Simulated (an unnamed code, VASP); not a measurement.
# TaTe in two plane-wave programs, part 2 of 2

Wanted: the spread between two codes on one cell, functional and k mesh. The cell is generated by rule, not measured, and may not be a known phase. The cell is taken from a series of runs on this material, whose earlier steps may have relaxed, scaled, displaced or heated it; both programs get it as it stands.

VASP 6.6.1 and the unnamed code.

So far: Starting point; VASP: zone-centre phonons, PBEsol.

The structure was built from a prototype and need not be the compound's stable phase.

### 3. The unnamed code: zone-centre phonons, PBEsol

Level of this step: the unnamed code beside VASP: Kohn-Sham DFT, plane waves, PBEsol (unnamed code).

The unnamed code runs on its default PAW (the set named soft_2) files.

The same cell, functional, mesh and smearing now go to the unnamed code.

input.yaml

```yaml
crystal:
  lattice:
    - [0.0, 2.8152059548, 2.8152059548]
    - [2.8152059548, 0.0, 2.8152059548]
    - [2.8152059548, 2.8152059548, 0.0]
  atoms:
    - { symbol: Ta, position: [0.0, 0.0, 0.0] }
    - { symbol: Te, position: [0.5, 0.5, 0.5] }
kpoints:
  mp_grid: { grid: [16, 16, 16] }
hamiltonian:
  xc: pbesol
scf:
  occupations: { method: methfessel_paxton, width: 0.2 }
output:
  eigenvalues: true
basis:
  ecutwfc: 250.0
phonons:
  method: dfpt
  qmesh: [2, 2, 2]
  temperatures: { t_max: 1000, t_step: 50 }
  qpath:
    path:
      - [[0.0, 0.0, 0.0], [0.5, 0.0, 0.5], [0.625, 0.25, 0.625]]
      - [[0.375, 0.375, 0.75], [0.0, 0.0, 0.0], [0.5, 0.5, 0.5], [0.5, 0.25, 0.75], [0.5, 0.0, 0.5]]
    npoints: 10
```

On the command line:

```
$ dft run input.yaml --threads 8 --pin off --max-ram 14336MiB --backend cpu --events-out ev --progress --plain --runs-dir out
```

Numbers of over 12 decimals in the logs are rounded to 6 here.

What it wrote:

```text
Warning: basis.ecutwfc = 250 eV is below the records' recommended 420 eV, and the density's cutoff is lower with it unless basis.ecutrho_ratio is high enough to keep the records' density cutoff: compare with a run at a higher cutoff
Engine: dft, aarch64-unknown-linux-gnu
Pseudopotentials: kind: paw
Pseudopotential: Ta, paw, valence charge 13, recommended cutoff 420 eV (normal), Ta.paw
Pseudopotential: Te, paw, valence charge 16, recommended cutoff 420 eV (normal), Te.paw
Functional definition: PBEsol
  exchange = pbesol_x
  correlation = pbesol_c
Crystal: 2 atoms, lattice volume = 44.623 Å³
Basis set: ecut = 250 eV, 411 PW (Γ), exchange–correlation on 48×48×48 points (8 copies of the dense FFT grid, shifted against one another)
Bands: 19, of which v1, the nominal top of the filled ones, is band 15 counted from 1 (14 counted from 0)
Symmetry: 48 space group operations
k-points: 145 of 4096
Non-local potential: Ta, projectors of the file, l = 0: 3, l = 1: 2, l = 2: 2, l = 3: 1
Non-local potential: Te, projectors of the file, l = 0: 2, l = 1: 2, l = 2: 2, l = 3: 2
PAW form: soft (Blöchl's): semilocal exchange-correlation on the pseudo side does not see the compensation charge
PAW frozen core: Ta, regenerated for the run's functional, and the local potential with it (the file was generated under x = pbe(κ = 0.804, μ = 0.219515), c = pbe(β = 0.066725))
PAW frozen core: Te, regenerated for the run's functional, and the local potential with it (the file was generated under x = pbe(κ = 0.804, μ = 0.219515), c = pbe(β = 0.066725))
PAW one-centre angular grid: Ta, 590 points (default); XC on 64 Gauss nodes
PAW one-centre angular grid: Te, 590 points (default); XC on 64 Gauss nodes
Initial density: superposition of atomic densities (neutral atoms: chi_scale 0, normalization atom), corrected by the library's trained network
Initial wavefunctions: pseudopotential atomic-orbital guess
Functional: x = pbesol(κ = 0.804, μ = 0.123457), c = pbesol(β = 0.046)
SCF iter   1: F=—  HF=-16705.572352 eV  |F-HF|=—  |Δ(HF+E_count)|=         —  Δρ=1.17e-2  dr2=2.56e-2  ethr=1.77e-3  ⟨swp⟩=5.0  Hψ=12770  notcnv=0
preconditioner: auto → Kerker (q_TF=auto, 2.539 Å⁻¹)  [metal: Δε(μ)=0.001 eV  Ē_g=7.464 eV  σ=0.200 eV  W_gap=0.01  n_scr=14 (ndim 8)  ℏωp=18.4 eV  f_vac=0.000  D(μ)=3.14/eV (n_scr^D=26)]
SCF iter   2: F=—  HF=-16705.542294 eV  |F-HF|=—  |Δ(HF+E_count)|=   3.01e-2  S|Δr|=    0.00e0  Δρ=5.29e-3  dr2=4.48e-3  ethr=8.82e-5  ⟨swp⟩=2.0  Hψ=5662  notcnv=0
SCF iter   3: F=—  HF=-16705.539039 eV  |F-HF|=—  |Δ(HF+E_count)|=   3.26e-3  S|Δr|=    0.00e0  Δρ=1.06e-3  dr2=2.23e-4  ethr=1.54e-5  ⟨swp⟩=2.0  Hψ=4667  notcnv=0
SCF iter   4: F=—  HF=-16705.539026 eV  |F-HF|=—  |Δ(HF+E_count)|=   1.33e-5  S|Δr|=    0.00e0  Δρ=1.63e-4  dr2=1.12e-5  ethr=7.70e-7  ⟨swp⟩=2.0  Hψ=3182  notcnv=0
SCF iter   5: F=—  HF=-16705.539027 eV  |F-HF|=—  |Δ(HF+E_count)|=   8.55e-7  S|Δr|=    0.00e0  Δρ=3.31e-5  dr2=6.18e-7  ethr=3.87e-8  ⟨swp⟩=2.0  Hψ=3379  notcnv=0
SCF iter   6: F=—  HF=-16705.539024 eV  |F-HF|=—  |Δ(HF+E_count)|=   2.72e-6  S|Δr|=    0.00e0  Δρ=6.39e-6  dr2=1.56e-8  ethr=2.13e-9  ⟨swp⟩=2.1  Hψ=3769  notcnv=0
SCF iter   7: F=—  HF=-16705.539024 eV  |F-HF|=—  |Δ(HF+E_count)|=   5.06e-9  S|Δr|=    0.00e0  Δρ=1.07e-6  dr2=4.68e-10  ethr=5.38e-11  ⟨swp⟩=1.7  Hψ=3441  notcnv=0
SCF iter   8: F=-16705.539024 eV  HF=-16705.539024 eV  |F-HF|=7.28e-12  |Δ(HF+E_count)|=  1.16e-10  S|Δr|=    0.00e0  Δρ=1.25e-7  dr2=4.87e-12  ethr=1.00e-12  ⟨swp⟩=3.8  Hψ=11687  notcnv=0
SCF 1 converged in 8 iterations: F = -16705.539024 eV  dr2 = 4.87e-12
  greatest PAW one-centre occupation: 1.008 electrons in one spin orbital (limit 2), on the Te atom at site 1 (counted from 0), in its partial waves of l = 2
phonons: the bands overlap, so this run is a metal and interpolates without the dipole-dipole term. If the crystal is really an insulator or semiconductor, its LO-TO splitting is missing
NSCF: frozen V_eff on 145 k-points
NSCF: frozen V_eff on 349 k-points
DFPT response loops at q = (0, 0, 0) (fractional): preconditioner auto → Kerker (q_TF=auto, 2.539 Å⁻¹) (partly filled bands, converged f_vac=0.000); β = 1.00, the filter's whole step (`scf.mixing.beta` (0.50) is not read by the response loops under this deck's `scf.mixing.preconditioner`; to damp them name `kerker` or `kerker_dos`, under which they read `scf.mixing.beta`, and type it under 1.00, their step now; both keys bind the ground state too); Broyden in place of MSR1
NSCF: frozen V_eff on 2196 k-points
DFPT response loops at q = (0, 0, -0.5) (fractional): mixed as the last ones told, above
NSCF: frozen V_eff on 1242 k-points
DFPT response loops at q = (0, -0.5, -0.5) (fractional): mixed as the last ones told, above
SCF converged after 8 iterations
Stability not checked: this state was not tested for a lower state beside it, because cold or Methfessel-Paxton smearing, or corrected tetrahedra, fill the levels in a way that the test cannot read (fill_not_monotonic; see scf.lower_state_search)
Free energy (F): -16705.539024 eV
Harris-Foulkes:  -16705.539024 eV  (|F-HF|=7.28e-12)
Internal energy: -16705.537595 eV  (E = F + TS)
E sigma→0 (E₀):  -16705.538667 eV
Entropy (-TS):   -0.001429 eV (-0.715 meV/atom)
Fermi energy:    16.004232 eV
--- Per-component energies (eV) ---
  E_band       = -330.501234
  E_kinetic    = 555.173940
  E_local      = -1612.304486  (includes V_loc(G=0)·N_el)
  E_nonlocal   = -291.287437
  E_hartree    = 913.653597
  E_xc         = -341.389825
  E_vxc        = -309.474235  (∫ρ·V_xc dr)
  E_paw        = -12858.573756  (= ΣΔE_a)
  E_vpaw       = -499.913399  (= ΣTr[D̂ρ^β])
  E_aug_tail   = -0.002888  (compensation charges beyond the density's cutoff)
  E_ewald      = -3071.395202
  E_core_change = 0.588462  (= ΣΔE_core)
  E_smearing   = -0.001429  (= −TS)
  E_closure    = 0.000000  (closes the sum)
  Σ components = -16705.539024   (vs F -16705.539024, Δ=0.00e0)
--- Band table (eV; the first three rows and the last of 145) ---
  k-point 0: bands = [... 11 lower, 14.2456, 14.2456, 14.4562, 14.4562, 14.4562, 14.9614, 14.9614, 18.1913]
  k-point 1: bands = [... 11 lower, 13.7076, 13.7076, 14.5724, 14.5724, 14.8580, 15.5120, 15.5120, 18.5489]
  k-point 2: bands = [... 11 lower, 13.0419, 13.0419, 14.7270, 14.7270, 15.0912, 16.4222, 16.4222, 19.4137]
  k-point 144: bands = [... 11 lower, 10.4245, 10.4245, 15.8144, 15.9187, 15.9187, 17.1484, 17.7530, 22.5289]
--- Phonons (Γ-DFPT): 2 representative perturbations + reference (Σ response iterations 6) ---
  ASR residual: 1.090e-4 → 0.000e0 eV/Å²; symmetrization residual: 1.385e-6 eV/Å²
  ASR residual per site (eV/Å²): 5.33e-5 1.09e-4
  Γ frequencies (cm⁻¹): 0.00 0.00 0.00 115.63 115.63 115.63
--- Phonons (arbitrary-q DFPT): 3 irreducible q on the 2×2×2 mesh ---
  q = [0.0000, 0.0000, 0.0000] (star 1, of the zone-centre solve; hermiticity 7.53e-7, symmetrization 3.87e-13): -0.00 -0.00 0.00 115.63 115.63 115.63
  q = [0.0000, 0.0000, -0.5000] (star 4, 2 solved perturbations on 1098 of 4096 k-point pairs; hermiticity 4.35e-14, symmetrization 6.73e-13): -57.15 42.89 42.89 134.64 134.64 150.73
  q = [0.0000, -0.5000, -0.5000] (star 3, 4 solved perturbations in 1940 linear systems a pass and spin channel, the states on 621 of 4096 k-point pairs; hermiticity 2.26e-6, symmetrization 2.76e-13): -139.96 -102.82 -102.82 129.89 129.89 154.67
  sum rule: each row above includes the acoustic sum rule's correction from the zone centre's row sums; it moved no ω² by more than (0.48 cm⁻¹)²
  mesh force constants: q→R imaginary residual 7.58e-17; ASR residual 1.090e-4 → 0.000e0 eV/Å²; symmetrization residual 3.997e-15 eV/Å²
  interpolated dispersion: 62 rows × 6 modes
  density of states and harmonic sums: on the 20×20×20 q-mesh, interpolated from the force constants of a 2×2×2 supercell (no non-analytic term)
  largest difference from the sums on the solved wave vectors: F 1.03e-1 eV, S 1.47e-4 and C_V 4.36e-5 eV/K
  zero-point energy: 0.026313 eV/cell   skipped modes (ω ≤ 0): 618, of them read as no rigid motion or as one in doubt: 615 (2.506e0 modes/cell left out, lowest -139.96 cm⁻¹)   left out of the sums: 4.18e-1 of the cell's modes: C_V's classical limit lies that fraction below 3 k_B per atom; for a crystal, a wire or a layer, F and S can be off by more, and a phonons.interpolated_qmesh denser along its periods is the remedy for the sampling
```

Run time: 32 s. Hardware: 8 threads of Arm Neoverse V2, shared host; peak memory 1.6 GiB.

The column dr2 measures how far the density is from self-consistency, as an energy; F and HF (Harris–Foulkes) agree once it is small.

### 4. Side by side

Known differences besides the potentials themselves: VASP's run holds the zone centre alone; the data sets hold 29 valence electrons in the unnamed code (on its default PAW (the set named soft_2) files) and 17 in VASP; the cutoff is 250 eV in the unnamed code and 500 eV in VASP; the unnamed code makes its cores anew for this functional, VASP keeps those of its PBE data sets; the unnamed code's log warns that its cutoff lies below the recommended one. Total energies have different zeros and are not compared.

Compared:

```csv
quantity,unnamed code,VASP,difference
optical mode 1 to 3 (cm⁻¹),115.6,118.6,-2.49 %
```

Modes are paired by rising frequency, not by their patterns, so a pair may set unlike modes beside each other; they are those without the splitting of longitudinal modes.

### 5. Outcome

```yaml
r_m_s_difference_of_the_optical_zone_centre_modes_each_program_s_sorted_by_frequency_zone_centre_phonons_pbesol: 3.0 cm⁻¹
difference_in_optical_mode_1_to_3_zone_centre_phonons_pbesol: -2.5 %
```

The r.m.s. difference of the optical zone-centre modes, each program's sorted by frequency is 3.0 cm⁻¹ (zone-centre phonons, PBEsol). The data sets hold unlike numbers of valence electrons (29 in the unnamed code and 17 in VASP), so part of the differences may come from the potentials. Among the rows given in per cent, the largest difference of the zone-centre phonons, PBEsol pair is in optical mode 1 to 3, -2.5 %. Such differences can come from data sets, numerical settings and the points named under the comparisons, not from the functional's error against experiment.

[Lines on the potential files, build, host, timing and source positions are cut from VASP's logs without a mark.]

[Logs are printed without paths, hosts, clocks, repeated set-up lines and the standing remarks that a program may print on its own settings, such as how far it seeks lower states.]

[Hosts, paths, dates, database ids (printed as entryN), source tags and the programs' standing remarks are cut or masked in the printed files.]

[VASP runs that did not converge can be left out without a line of their own.]
